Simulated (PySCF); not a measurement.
Gas-phase reaction: 2 Sn(OH)2 + 2 O → Sn2O2 + 2 H2O2

Method: PySCF energies plus ideal-gas RRHO corrections (1 bar). S°(298 K) at PBE0/def2-TZVP differs from the NASA 1993 table for H2O2 (-8 J/mol/K); whether the harmonic model or the table's entry is off was not settled. † marks an energy on the PBE0/def2-TZVP geometry and frequencies; other levels use their own. MP2 and CCSD(T) freeze the core. Open shells (unrestricted): O (multiplicity 3, electronic degeneracy 9); the rest are closed-shell singlets. Spin-orbit splitting is ignored; it lowers the true energy and changes the entropy of O. Sn: scalar-relativistic def2 core potential, no spin-orbit coupling. No R ln 2 is added for the mirror-image form of H2O2. Sn(OH)2, Sn2O2: computed as isolated molecules; such fragments, hydroxides, amides, oligomers or adducts are transient or little studied in the gas. MP2 isn't extrapolated to the basis-set limit; its ΔH°(298 K) is -227.8 kJ in def2-SVP and -263.8 kJ in def2-TZVPP. CCSD(T) isn't extrapolated to the basis-set limit; its ΔH°(298 K) is -194.0 kJ in def2-SVP and -215.9 kJ in def2-TZVPP. The harmonic model lacks anharmonicity and excited electronic states, which grow with temperature; levels with a mode under 35 cm⁻¹ are left out. Internal rotation in Sn(OH)2, H2O2 is treated as a harmonic vibration of one conformer, which makes the entropy rough. Warning, large T1 diagnostic: Sn2O2 (CCSD(T)/def2-TZVPP†).

```json
[
 {"level": "CCSD(T)/def2-SVP†", "ΔE electronic, kJ": "-212", "ΔH°(298 K), kJ": "-194", "ΔS°(298 K), J/K": "-146", "ΔG°(1800 K), kJ": "113"},
 {"level": "CCSD(T)/def2-TZVPP†", "ΔE electronic, kJ": "-234", "ΔH°(298 K), kJ": "-216", "ΔS°(298 K), J/K": "-146", "ΔG°(1800 K), kJ": "91"},
 {"level": "MP2/def2-SVP†", "ΔE electronic, kJ": "-246", "ΔH°(298 K), kJ": "-228", "ΔS°(298 K), J/K": "-146", "ΔG°(1800 K), kJ": "79"},
 {"level": "PBE/def2-SVP", "ΔE electronic, kJ": "-373", "ΔH°(298 K), kJ": "-358", "ΔS°(298 K), J/K": "-140", "ΔG°(1800 K), kJ": "-65"},
 {"level": "PBE/def2-TZVP†", "ΔE electronic, kJ": "-348", "ΔH°(298 K), kJ": "-330", "ΔS°(298 K), J/K": "-146", "ΔG°(1800 K), kJ": "-23"},
 {"level": "PBE0/def2-QZVP†", "ΔE electronic, kJ": "-254", "ΔH°(298 K), kJ": "-236", "ΔS°(298 K), J/K": "-146", "ΔG°(1800 K), kJ": "71"},
 {"level": "r2SCAN/def2-TZVP†", "ΔE electronic, kJ": "-267", "ΔH°(298 K), kJ": "-249", "ΔS°(298 K), J/K": "-146", "ΔG°(1800 K), kJ": "58"},
 {"level": "LDA/def2-TZVP†", "ΔE electronic, kJ": "-513", "ΔH°(298 K), kJ": "-495", "ΔS°(298 K), J/K": "-146", "ΔG°(1800 K), kJ": "-188"},
 {"level": "ωB97X-V/def2-TZVP†", "ΔE electronic, kJ": "-265", "ΔH°(298 K), kJ": "-247", "ΔS°(298 K), J/K": "-146", "ΔG°(1800 K), kJ": "60"}
]
```
ΔH° is lowest at LDA/def2-TZVP† and highest at CCSD(T)/def2-SVP†. No reference value is set beside these.
